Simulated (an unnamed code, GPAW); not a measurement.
# Ballistic transport through pentane-1,5-dithiol between two Ir chains, from relaxation to T(E)

How well does pentane-1,5-dithiol between two Ir chains conduct once its atoms have relaxed, and how much do cheaper levels lose?

Program: GPAW 26.7.0 and the unnamed code. Level of theory: unnamed-code plane waves; relaxation of the junction with the lead ends held; PAW set soft_1, in the first sound run; inputs show where later runs differ. Results are calculated unless marked as measured.

Report form: the programs' logs are mostly left out.

### 1. Starting point

The cell holds 33 atoms: 16 Ir, 2 S, 10 H and 5 C. Its edges and angles: a = 12.023 Å, b = 12.520 Å, c = 42.950 Å, α = 90.0°, β = 90.0°, γ = 90.0°. Regions: left lead, 8 atoms (8 Ir); channel, 17 atoms (2 S, 10 H and 5 C); right lead, 8 atoms (8 Ir). Vacuum lies along a and b. The structure is stacked along c, and the current runs across the ab planes.

### 2. Relaxing the atoms

Transmission follows bond lengths closely, so the atoms between the held lead ends are relaxed first, from a slightly shaken start that lets symmetry break.

input.yaml reads:

```yaml
crystal:
  lattice:
    - [12.0226383892, 0.0, 0.0]
    - [0.0, 12.5203892284, 0.0]
    - [0.0, 0.0, 42.9498330709]
  atoms:
    - { symbol: Ir, position: [0.5, 0.5, 0.0267754242] }
    - { symbol: Ir, position: [0.5, 0.5, 0.0803262726] }
    - { symbol: Ir, position: [0.5, 0.5, 0.133877121] }
    - { symbol: Ir, position: [0.5, 0.5, 0.1874279694] }
    - { symbol: Ir, position: [0.5, 0.5, 0.2409788178] }
    - { symbol: Ir, position: [0.5, 0.5, 0.2945296663] }
    - { symbol: Ir, position: [0.5009940496, 0.4986514237, 0.3484918096] }
    - { symbol: Ir, position: [0.500105097, 0.4962359784, 0.4023310082] }
[... 21 atom lines left out ...]
    - { symbol: Ir, position: [0.5, 0.5, 0.8125720306] }
    - { symbol: Ir, position: [0.5, 0.5, 0.866122879] }
    - { symbol: Ir, position: [0.5, 0.5, 0.9196737274] }
    - { symbol: Ir, position: [0.5, 0.5, 0.9732245758] }
kpoints:
  mp_grid: { grid: [1, 1, 2] }
hamiltonian:
  xc: pbe
  pseudopotentials: { kind: paw, paw: { folder: soft_1 } }
scf:
  occupations: { method: fermi_dirac, width: 0.1 }
relax:
  f_tol: 0.03
  max_steps: 80
  constraints: [{ sites: [0, 1, 2, 3, 4, 5, 27, 28, 29, 30, 31, 32] }]
```

On the command line:

```sh
> dft run input.yaml --threads 4 --pin off --max-ram 8192MiB --backend cpu --events-out ev --progress --plain --runs-dir out
```

The job ended after 36 min (4 threads of Arm Neoverse V1, shared host; peak memory 6.9 GiB).

Step by step (22 of 44):

| step | energy less that of the first step (eV) | largest force component (eV/Å) |
| --- | --- | --- |
| 1 | 0.0000 | 3.0217 |
| 3 | -1.0806 | 0.5603 |
| 5 | -1.4944 | 0.5888 |
| 7 | -2.0433 | 0.6642 |
| 9 | -2.6148 | 0.3727 |
| 11 | -2.9884 | 0.2147 |
| 13 | -3.1721 | 0.2202 |
| 15 | -3.2660 | 0.2989 |
| 17 | -3.3475 | 0.2631 |
| 19 | -3.3744 | 0.4222 |
| 21 | -3.3964 | 0.0532 |
| 24 | -3.4217 | 0.2366 |
| 26 | -3.4366 | 0.0643 |
| 28 | -3.4472 | 0.2372 |
| 30 | -3.4638 | 0.0085 |
| 32 | -3.4673 | 0.1796 |
| 34 | -3.4771 | 0.0536 |
| 36 | -3.4825 | 0.0621 |
| 38 | -3.4867 | 0.0915 |
| 40 | -3.4899 | 0.0221 |
| 42 | -3.4904 | 0.1006 |
| 44 | -3.4918 | 0.0256 |

Relaxation step 20 was tried and not accepted.

The atoms that moved most (Å):

| atom | dx | dy | dz | length |
| --- | --- | --- | --- | --- |
| Ir8 | 0.186 | -2.146 | -1.311 | 2.522 |
| Ir26 | 0.027 | -2.151 | 1.200 | 2.463 |
| Ir7 | 0.754 | -1.783 | -1.141 | 2.247 |
| Ir27 | 0.673 | -1.810 | 1.069 | 2.207 |
| H20 | -0.388 | -1.983 | -0.051 | 2.021 |
| H14 | -0.349 | -1.966 | -0.002 | 1.997 |
| H24 | -1.672 | -0.119 | 0.070 | 1.677 |
| H10 | -1.617 | -0.037 | -0.064 | 1.619 |

This step gave:

```yaml
free_energy: -194151.7620 eV
smearing_term_ts: 1.490 eV
symmetry_operations: 1
```

The relaxation lowered the energy of the cell by 3.49 eV.

### 3. Plane waves, PBE

A plane-wave run comes first: its basis does not favour the atoms, so it serves as the reference for the orbital bases.

This step: unnamed-code plane waves; Landauer transmission by layers, zero bias; PAW set soft_1 (unnamed code).

input.yaml reads:

```yaml
crystal:
  lattice:
    - [12.0226383892, 0.0, 0.0]
    - [0.0, 12.5203892284, 0.0]
    - [0.0, 0.0, 42.9498330709]
  atoms:
    - { symbol: Ir, position: [0.5, 0.5, 0.0267754242] }
    - { symbol: Ir, position: [0.5, 0.5, 0.0803262726] }
    - { symbol: Ir, position: [0.5, 0.5, 0.133877121] }
    - { symbol: Ir, position: [0.5, 0.5, 0.1874279694] }
    - { symbol: Ir, position: [0.5, 0.5, 0.2409788178] }
    - { symbol: Ir, position: [0.5, 0.5, 0.2945296663] }
    - { symbol: Ir, position: [0.5637062736, 0.3562506281, 0.321922443] }
    - { symbol: Ir, position: [0.5155731162, 0.3248272134, 0.3718020026] }
[... 21 atom lines left out ...]
    - { symbol: Ir, position: [0.5, 0.5, 0.8125720306] }
    - { symbol: Ir, position: [0.5, 0.5, 0.866122879] }
    - { symbol: Ir, position: [0.5, 0.5, 0.9196737274] }
    - { symbol: Ir, position: [0.5, 0.5, 0.9732245758] }
kpoints:
  mp_grid: { grid: [1, 1, 2] }
hamiltonian:
  xc: pbe
  pseudopotentials: { kind: paw, paw: { folder: soft_1 } }
scf:
  occupations: { method: fermi_dirac, width: 0.1 }
output:
  transmission:
    leads: [[0, 1]]
    e_range: [-2, 2]
    de: 0.025
    kmesh: [1, 1]
    reduced_basis: true
  write_potential: true
  write_density: true
  volumetric_format: npy
  elf: true
```

The job ended after 4.5 min (4 threads; peak memory 6.5 GiB).

The run ended with an error after its SCF cycle had converged; no result of it is taken.

The program's message: “Error: transmission: the layers need 7.13 GiB and 6.23 GiB are left: raise the memory limit; a lower cutoff, a narrower range of energies or a smaller cross-section takes less, and so, most of all in …”

### 4. Double-zeta polarised basis

Localised orbitals split the wire into layers that couple to their neighbours alone, which is what the Green's function method needs; double zeta with polarisation is the usual level for numbers.

This step: GPAW LCAO, PAW setups; Landauer transmission from Green's functions with principal layers (ASE), zero bias (GPAW 26.7.0).

run.py reads:

```python
import json
import numpy as np
from ase import Atoms
from ase.transport.calculators import TransportCalculator
from gpaw import GPAW, FermiDirac
from gpaw.lcao.tools import get_lcao_hamiltonian
from scipy.linalg import eigh

# The junction with lead layers at both ends, along the third cell vector
device = Atoms(
    ['Ir', 'Ir', 'Ir', 'Ir', 'Ir', 'Ir', 'Ir', 'Ir', 'S', 'H', 'H', 'C', 'C', 'H', 'H', 'H', 'C', 'H', 'H', 'H', 'C', 'C', 'H', 'H', 'S', 'Ir', 'Ir', 'Ir', 'Ir', 'Ir', 'Ir', 'Ir', 'Ir'],
    positions=[
        [6.01132, 6.26019, 1.15000],
        [6.01132, 6.26019, 3.45000],
        [6.01132, 6.26019, 5.75000],
        [6.01132, 6.26019, 8.05000],
        [6.01132, 6.26019, 10.35000],
        [6.01132, 6.26019, 12.65000],
        [6.77724, 4.46040, 13.82652],
        [6.19855, 4.06696, 15.96883],
        [7.30342, 2.94489, 17.43500],
        [7.16002, 4.95228, 18.84556],
        [8.78476, 4.22113, 18.85220],
        [7.70806, 4.00477, 18.91164],
        [7.35650, 3.23524, 20.18825],
        [6.27634, 3.01803, 20.19000],
        [7.86786, 2.25848, 20.18106],
        [7.23895, 4.98734, 21.46302],
        [7.72642, 3.99794, 21.46985],
        [8.81272, 4.18636, 21.49145],
        [7.80911, 2.24812, 22.75159],
        [6.22524, 3.02131, 22.69125],
        [7.30645, 3.22911, 22.73293],
        [7.61969, 3.98730, 24.02547],
        [8.69748, 4.17595, 24.13395],
        [7.09425, 4.94877, 24.06714],
        [7.11698, 2.93815, 25.47825],
        [6.08003, 4.11541, 26.95118],
        [6.65308, 4.42183, 29.10927],
        [6.01132, 6.26019, 30.29983],
        [6.01132, 6.26019, 32.59983],
        [6.01132, 6.26019, 34.89983],
        [6.01132, 6.26019, 37.19983],
        [6.01132, 6.26019, 39.49983],
        [6.01132, 6.26019, 41.79983]],
    cell=[[12.02264, 0.0, 0.0], [0.0, 12.52039, 0.0], [0.0, 0.0, 42.94983]],
    pbc=True)

# One principal layer of the lead: the first 5 atoms of the device
lead = Atoms(
    ['Ir', 'Ir', 'Ir', 'Ir', 'Ir'],
    positions=[
        [6.01132, 6.26019, 1.15000],
        [6.01132, 6.26019, 3.45000],
        [6.01132, 6.26019, 5.75000],
        [6.01132, 6.26019, 8.05000],
        [6.01132, 6.26019, 10.35000]],
    cell=[[12.02264, 0.0, 0.0], [0.0, 12.52039, 0.0], [0.0, 0.0, 11.5]],
    pbc=True)

settings = dict(mode='lcao', basis='dzp', xc='PBE', h=0.2,
                occupations=FermiDirac(0.1), maxiter=250,
                mixer=dict(beta=0.1, nmaxold=8, weight=100.0),
                convergence=dict(density=0.0001))
energies = np.arange(-2, 2 + 1e-9, 0.025)
eta = 0.0001
n1, n2 = 1, 1
# k and -k transmit alike, so half of the mesh across the current serves
mesh = [(i, j) for i in range(n1) for j in range(n2) if (i, j) <= (-i % n1, -j % n2)]
weights = np.array([1 if (i, j) == (-i % n1, -j % n2) else 2 for i, j in mesh]) / (n1 * n2)

# [... helper functions left out ...]
fermi_lead = ground_state(lead, (1, 1, 10), 'lead.txt')
fermi_device = ground_state(device, (1, 1, 2), 'device.txt')
# [... loop over the mesh left out, but for ...]
        # Shift the lead onto the potential of the device's first layer
        shift = ((H[:, 0, 0] - H0[:, 0, 0]) / S0[0, 0]).real.mean()
# [...]
kT = 8.617333e-5 * 300
bias = [0.1, 0.2, 0.5, 1.0, 1.5, 2.0]
# [... integrals and printing left out ...]
```

On the command line:

```sh
> OMP_NUM_THREADS=1 OPENBLAS_NUM_THREADS=1 python run.py
```

Numbers from this step:

* conductance: 0.006602 G₀
* largest coupling past the next principal layer: 1.48e-6 eV
* largest misfit of the first principal layer: 0.2462 eV
* shift that aligns the lead: -0.01995 eV
* basis functions of the junction: 573
* basis functions of a principal layer: 135
* transmission at the Fermi level (one spin): 0.006238

One spin. The transmission, zone mean by energy, zero at the Fermi level:

| energy (eV) | transmission, zone mean |
| --- | --- |
| -2.000 | 0.00599 |
| -1.900 | 0.00176 |
| -1.800 | 6.0e-4 |
| -1.700 | 2.1e-4 |
| -1.600 | 5.7e-4 |
| -1.500 | 2.8e-4 |
| -1.400 | 3.1e-4 |
| -1.300 | 8.6e-4 |
| -1.200 | 0.00447 |
| -1.100 | 0.0288 |
| -1.000 | 0.0823 |
| -0.950 | 0.0872 |
| -0.900 | 0.0793 |
| -0.800 | 0.0588 |
| -0.700 | 0.0503 |
| -0.600 | 0.0442 |
| -0.500 | 0.0329 |
| -0.400 | 0.0215 |
| -0.300 | 0.0146 |
| -0.200 | 0.0113 |
| -0.100 | 0.00866 |
| 0.000 | 0.00624 |
| 0.100 | 0.00539 |
| 0.200 | 0.0331 |
| 0.250 | 0.0420 |
| 0.300 | 0.0215 |
| 0.400 | 0.00444 |
| 0.500 | 0.00417 |
| 0.600 | 0.00760 |
| 0.700 | 0.0109 |
| 0.725 | 0.0112 |
| 0.800 | 0.0102 |
| 0.900 | 0.0105 |
| 1.000 | 0.00979 |
| 1.100 | 0.00778 |
| 1.200 | 0.00594 |
| 1.300 | 0.00465 |
| 1.400 | 0.00384 |
| 1.500 | 0.00340 |
| 1.600 | 0.00328 |
| 1.700 | 0.00348 |
| 1.800 | 0.00421 |
| 1.900 | 0.00707 |
| 1.950 | 0.0198 |
| 2.000 | 0.0161 |

Not self-consistent under bias; the bias window is split evenly. Table of current through one cell, from the zero-bias transmission by bias:

| bias (V) | current through one cell, from the zero-bias transmission (μA) |
| --- | --- |
| 0.100 | 0.0519 |
| 0.200 | 0.111 |
| 0.500 | 0.494 |
| 1.000 | 1.14 |
| 1.500 | 2.17 |
| 2.000 | 3.74 |

Table of transmission of the three most open eigenchannels by energy, zero at the Fermi level:

| energy (eV) | channel 1 | channel 2 | channel 3 |
| --- | --- | --- | --- |
| -2.000 | 0.00574 | 2.5e-4 | 1.4e-6 |
| -1.900 | 0.00165 | 1.1e-4 | 2.7e-7 |
| -1.800 | 5.7e-4 | 3.0e-5 | 6.2e-8 |
| -1.700 | 1.2e-4 | 8.1e-5 | 2.5e-7 |
| -1.600 | 4.1e-4 | 1.5e-4 | 9.4e-8 |
| -1.500 | 2.7e-4 | 1.3e-5 | 1.1e-8 |
| -1.400 | 3.1e-4 | 3.5e-6 | 2.5e-8 |
| -1.300 | 8.5e-4 | 2.6e-6 | 3.9e-7 |
| -1.200 | 0.00447 | 3.3e-6 | 1.1e-6 |
| -1.100 | 0.0288 | 3.6e-6 | 2.3e-6 |
| -1.000 | 0.0823 | 5.9e-6 | 4.2e-6 |
| -0.900 | 0.0793 | 1.2e-5 | 6.0e-6 |
| -0.800 | 0.0588 | 2.5e-5 | 6.7e-6 |
| -0.700 | 0.0502 | 4.1e-5 | 6.1e-6 |
| -0.600 | 0.0442 | 5.3e-5 | 5.6e-6 |
| -0.500 | 0.0329 | 6.4e-5 | 6.0e-6 |
| -0.400 | 0.0214 | 8.0e-5 | 7.4e-6 |
| -0.300 | 0.0145 | 1.0e-4 | 1.0e-5 |
| -0.200 | 0.0112 | 1.3e-4 | 8.2e-6 |
| -0.100 | 0.00853 | 1.3e-4 | 1.4e-6 |
| 0.000 | 0.00614 | 1.0e-4 | 5.2e-8 |
| 0.100 | 0.00534 | 5.2e-5 | 1.3e-9 |
| 0.200 | 0.0330 | 7.5e-5 | 7.3e-10 |
| 0.300 | 0.0214 | 1.5e-4 | 3.8e-10 |
| 0.400 | 0.00428 | 1.6e-4 | 9.7e-11 |
| 0.500 | 0.00412 | 5.3e-5 | 1.8e-11 |
| 0.600 | 0.00759 | 1.2e-5 | 3.7e-11 |
| 0.700 | 0.0109 | 3.2e-6 | 1.2e-10 |
| 0.800 | 0.0102 | 1.2e-6 | 2.4e-10 |
| 0.900 | 0.0105 | 5.7e-7 | 3.3e-10 |
| 1.000 | 0.00979 | 3.4e-7 | 1.0e-9 |
| 1.100 | 0.00778 | 2.3e-7 | 2.7e-9 |
| 1.200 | 0.00594 | 1.8e-7 | 6.5e-9 |
| 1.300 | 0.00465 | 1.6e-7 | 1.4e-8 |
| 1.400 | 0.00384 | 1.7e-7 | 2.9e-8 |
| 1.500 | 0.00340 | 2.3e-7 | 4.7e-8 |
| 1.600 | 0.00328 | 4.1e-7 | 5.8e-8 |
| 1.700 | 0.00347 | 8.5e-7 | 5.9e-8 |
| 1.800 | 0.00421 | 1.8e-6 | 4.5e-8 |
| 1.900 | 0.00707 | 1.5e-6 | 9.0e-9 |
| 2.000 | 0.0161 | 1.9e-12 | 0 |

Couplings past the next layer reach 1.5e-6 eV, small enough to drop; the matrix elements of the cell's first layer differ from the bulk lead's by up to 0.25 eV. That layer keeps its own values in the calculation, and only beyond it is the lead taken as perfect. The Fermi levels of lead and junction count from different zeros of potential, one for each periodic cell; with both set to zero, the small remaining shift is what aligns them. Without spin-orbit coupling, which is large for these atoms, channel counts and T are those of the scalar-relativistic bands. By hand: G = 0.006602 × 77.48 μS = 0.512 μS, a resistance of 1955 kΩ; at 0.1 V a linear junction would pass 0.0512 μA, and the integral over the bias window gives 0.0519 μA.

### 5. Single-zeta polarised basis

The second zeta is dropped, the polarisation orbitals stay.

run.py, as its differences from that of step 4:

```diff
@@ -60,3 +60,3 @@
 
-settings = dict(mode='lcao', basis='dzp', xc='PBE', h=0.2,
+settings = dict(mode='lcao', basis='szp(dzp)', xc='PBE', h=0.2,
                 occupations=FermiDirac(0.1), maxiter=250,
```

Numbers from this step:

| Item | Value |
| --- | --- |
| conductance | 0.005087 G₀ |
| largest misfit of the first principal layer | 0.2180 eV |
| shift that aligns the lead | -0.02562 eV |
| basis functions of the junction | 343 |
| basis functions of a principal layer | 75 |
| transmission at the Fermi level (one spin) | 0.004912 |

One spin. Transmission, zone mean against energy, zero at the Fermi level:

| energy (eV) | transmission, zone mean |
| --- | --- |
| -2.000 | 0.00170 |
| -1.900 | 7.0e-4 |
| -1.800 | 3.4e-4 |
| -1.700 | 6.4e-4 |
| -1.650 | 0.0134 |
| -1.600 | 5.0e-4 |
| -1.500 | 2.1e-4 |
| -1.400 | 2.3e-4 |
| -1.300 | 3.6e-4 |
| -1.200 | 0.00147 |
| -1.100 | 0.0122 |
| -1.000 | 0.0857 |
| -0.975 | 0.0974 |
| -0.900 | 0.0756 |
| -0.800 | 0.0406 |
| -0.700 | 0.0295 |
| -0.600 | 0.0236 |
| -0.500 | 0.0169 |
| -0.400 | 0.0112 |
| -0.300 | 0.00802 |
| -0.200 | 0.00703 |
| -0.100 | 0.00603 |
| 0.000 | 0.00491 |
| 0.100 | 0.00378 |
| 0.200 | 0.0264 |
| 0.225 | 0.0319 |
| 0.300 | 0.0131 |
| 0.400 | 0.00302 |
| 0.500 | 0.00315 |
| 0.600 | 0.00627 |
| 0.700 | 0.00921 |
| 0.800 | 0.00838 |
| 0.900 | 0.00936 |
| 1.000 | 0.00837 |
| 1.100 | 0.00680 |
| 1.200 | 0.00545 |
| 1.300 | 0.00448 |
| 1.400 | 0.00386 |
| 1.500 | 0.00354 |
| 1.600 | 0.00351 |
| 1.700 | 0.00384 |
| 1.800 | 0.00478 |
| 1.900 | 0.00801 |
| 1.975 | 0.0310 |
| 2.000 | 0.0245 |

Not self-consistent under bias; the bias window is split evenly. Current through one cell, from the zero-bias transmission against bias:

| bias (V) | current through one cell, from the zero-bias transmission (μA) |
| --- | --- |
| 0.100 | 0.0397 |
| 0.200 | 0.0830 |
| 0.500 | 0.355 |
| 1.000 | 0.733 |
| 1.500 | 1.35 |
| 2.000 | 2.74 |

Table of transmission of the three most open eigenchannels by energy, zero at the Fermi level:

| energy (eV) | channel 1 | channel 2 | channel 3 |
| --- | --- | --- | --- |
| -2.000 | 0.00137 | 3.2e-4 | 6.8e-7 |
| -1.900 | 6.1e-4 | 9.2e-5 | 6.1e-7 |
| -1.800 | 3.0e-4 | 4.3e-5 | 6.6e-7 |
| -1.700 | 5.5e-4 | 8.8e-5 | 4.0e-7 |
| -1.600 | 3.9e-4 | 1.1e-4 | 8.0e-8 |
| -1.500 | 1.9e-4 | 1.1e-5 | 2.9e-8 |
| -1.400 | 2.3e-4 | 2.8e-6 | 5.7e-8 |
| -1.300 | 3.5e-4 | 1.3e-6 | 4.5e-7 |
| -1.200 | 0.00146 | 3.7e-6 | 5.3e-7 |
| -1.100 | 0.0122 | 4.3e-6 | 7.6e-7 |
| -1.000 | 0.0857 | 7.5e-6 | 1.4e-6 |
| -0.900 | 0.0756 | 1.6e-5 | 1.9e-6 |
| -0.800 | 0.0406 | 3.5e-5 | 2.0e-6 |
| -0.700 | 0.0294 | 5.7e-5 | 1.8e-6 |
| -0.600 | 0.0236 | 7.1e-5 | 1.7e-6 |
| -0.500 | 0.0169 | 8.2e-5 | 1.8e-6 |
| -0.400 | 0.0111 | 1.0e-4 | 2.1e-6 |
| -0.300 | 0.00789 | 1.3e-4 | 2.7e-6 |
| -0.200 | 0.00686 | 1.6e-4 | 2.3e-6 |
| -0.100 | 0.00588 | 1.6e-4 | 2.8e-7 |
| 0.000 | 0.00479 | 1.2e-4 | 1.1e-7 |
| 0.100 | 0.00372 | 6.0e-5 | 5.4e-9 |
| 0.200 | 0.0263 | 8.0e-5 | 5.6e-10 |
| 0.300 | 0.0130 | 1.5e-4 | 1.5e-10 |
| 0.400 | 0.00287 | 1.5e-4 | 3.1e-11 |
| 0.500 | 0.00310 | 5.0e-5 | 4.2e-11 |
| 0.600 | 0.00626 | 1.1e-5 | 1.2e-10 |
| 0.700 | 0.00920 | 3.3e-6 | 2.3e-10 |
| 0.800 | 0.00838 | 1.3e-6 | 4.4e-11 |
| 0.900 | 0.00936 | 6.4e-7 | 2.7e-10 |
| 1.000 | 0.00837 | 3.9e-7 | 9.6e-10 |
| 1.100 | 0.00680 | 2.8e-7 | 2.8e-9 |
| 1.200 | 0.00545 | 2.2e-7 | 7.2e-9 |
| 1.300 | 0.00448 | 2.0e-7 | 1.8e-8 |
| 1.400 | 0.00386 | 2.0e-7 | 4.1e-8 |
| 1.500 | 0.00354 | 2.5e-7 | 8.2e-8 |
| 1.600 | 0.00351 | 4.5e-7 | 1.2e-7 |
| 1.700 | 0.00384 | 1.0e-6 | 1.3e-7 |
| 1.800 | 0.00478 | 2.5e-6 | 1.1e-7 |
| 1.900 | 0.00801 | 3.9e-6 | 4.2e-8 |
| 2.000 | 0.0245 | 1.8e-11 | 0 |

The conductance, 0.00509 G₀, lies 23 % below that of the dzp run.

### 6. GPAW, sz: basis = "sz(dzp)"

The minimal basis is the cheapest rung: no second zeta and no polarisation.

run.py, as its differences from that of step 5:

```diff
@@ -60,3 +60,3 @@
 
-settings = dict(mode='lcao', basis='szp(dzp)', xc='PBE', h=0.2,
+settings = dict(mode='lcao', basis='sz(dzp)', xc='PBE', h=0.2,
                 occupations=FermiDirac(0.1), maxiter=250,
```

Numbers from this step:

```yaml
conductance: 0.003553 G₀
largest_coupling_past_the_next_principal_layer: 1.47e-6 eV
largest_misfit_of_the_first_principal_layer: 0.2373 eV
shift_that_aligns_the_lead: -0.02610 eV
basis_functions_of_the_junction: 230
basis_functions_of_a_principal_layer: 60
transmission_at_the_fermi_level_one_spin: 0.003352
open_channels_of_the_lead_at_the_fermi_level_one_spin: 6
```

One spin. Transmission, zone mean against energy, zero at the Fermi level:

energy (eV), transmission, zone mean and a bar:
```
   -2.000     0.0006 
   -1.800     0.0002 
   -1.700     0.0049 ##
   -1.600     0.0001 
   -1.400     0.0001 
   -1.200     0.0005 
   -1.000     0.0250 #############
   -0.875     0.0582 ##############################
   -0.800     0.0474 ########################
   -0.600     0.0251 #############
   -0.400     0.0106 #####
   -0.200     0.0050 ###
    0.000     0.0034 ##
    0.200     0.0191 ##########
    0.225     0.0242 ############
    0.400     0.0023 #
    0.600     0.0049 ##
    0.800     0.0069 ###
    1.000     0.0059 ###
    1.200     0.0039 ##
    1.400     0.0029 #
    1.600     0.0029 #
    1.800     0.0046 ##
    1.925     0.0204 ##########
    2.000     0.0091 #####
```

The conductance, 0.00355 G₀, lies 46 % below that of the dzp run.

(Continued in part 2 of 2.)

[Logs are printed without paths, hosts, clocks, repeated set-up lines and the standing remarks that a program may print on its own settings, such as how far it seeks lower states.]

[Hosts, paths, dates, database ids (printed as entryN), source tags and the programs' standing remarks are cut or masked in the printed files.]
